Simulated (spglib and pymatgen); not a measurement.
Space group P6₃/mmc (No. 194); a = b = 9.009 Å, c = 8.691 Å, α = β = 90.00°, γ = 120.00°

| atom | site | symmetry | x | y | z |
|---|---|---|---|---|---|
| Tm | 2b | -6m2 | 0.0000 | 0.0000 | 0.2500 |
| Tm | 2d | -6m2 | 0.6667 | 0.3333 | 0.2500 |
| Zn | 4f | 3m. | 0.3333 | 0.6667 | 0.0970 |
| Zn | 6g | .2/m. | 0.5000 | 0.5000 | 0.5000 |
| Zn | 12j | m.. | 0.0310 | 0.3604 | 0.2500 |
| Zn | 12k | .m. | 0.3230 | 0.1615 | 0.0168 |

Task: List all atoms of the conventional cell.

Result: 38 atoms, in fractional coordinates:

```
atom       x       y       z
----  ------  ------  ------
Tm    0.0000  0.0000  0.2500
Tm    0.0000  0.0000  0.7500
Tm    0.3333  0.6667  0.7500
Tm    0.6667  0.3333  0.2500
Zn    0.3333  0.6667  0.0970
Zn    0.3333  0.6667  0.4030
Zn    0.6667  0.3333  0.5970
Zn    0.6667  0.3333  0.9030
Zn    0.0000  0.5000  0.0000
Zn    0.0000  0.5000  0.5000
Zn    0.5000  0.0000  0.0000
Zn    0.5000  0.0000  0.5000
Zn    0.5000  0.5000  0.0000
Zn    0.5000  0.5000  0.5000
Zn    0.0310  0.3604  0.2500
Zn    0.0310  0.6706  0.2500
Zn    0.3294  0.3604  0.2500
Zn    0.3294  0.9690  0.2500
Zn    0.3604  0.0310  0.7500
Zn    0.3604  0.3294  0.7500
Zn    0.6396  0.6706  0.2500
Zn    0.6396  0.9690  0.2500
Zn    0.6706  0.0310  0.7500
Zn    0.6706  0.6396  0.7500
Zn    0.9690  0.3294  0.7500
Zn    0.9690  0.6396  0.7500
Zn    0.1615  0.3230  0.5168
Zn    0.1615  0.3230  0.9832
Zn    0.1615  0.8385  0.5168
Zn    0.1615  0.8385  0.9832
Zn    0.3230  0.1615  0.0168
Zn    0.3230  0.1615  0.4832
Zn    0.6770  0.8385  0.5168
Zn    0.6770  0.8385  0.9832
Zn    0.8385  0.1615  0.0168
Zn    0.8385  0.1615  0.4832
Zn    0.8385  0.6770  0.0168
Zn    0.8385  0.6770  0.4832
```

Coordinates from mp-1196915 of the Materials Project (computed, not measured). (spglib and pymatgen; tolerance 0.01 Å.)
